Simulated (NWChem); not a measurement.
Species: C$_{2}$H$_{4}$Cl$_{2}$Si; SMILES C=C(Cl)[SiH2]Cl

```xyz
9

C     -1.4815    -1.6656    -0.7013
C     -0.4996    -0.9738    -0.0912
Cl     1.1014    -1.6636     0.1148
Si    -0.7052     0.7575     0.6182
Cl     0.5469     2.0860    -0.3778
H     -2.4752    -1.2068    -0.8259
H     -1.3294    -2.6864    -1.0875
H     -2.1303     1.1818     0.4184
H     -0.3274     0.7633     2.0677
```
Atoms are numbered in this order, from 1.

All runs: NWChem. Structure relaxed at the PBE-D3(BJ)/def2-SVP level.

### Question
Among these, which level gives the highest value of “dipole (D)”?
A) Hartree-Fock/cc-pVDZ
B) Hartree-Fock/cc-pVTZ
C) Hartree-Fock/aug-cc-pVDZ

### Answer
A, Hartree-Fock/cc-pVDZ. Values: Hartree-Fock/cc-pVTZ 2.64; Hartree-Fock/aug-cc-pVDZ 2.72; Hartree-Fock/cc-pVDZ 2.84
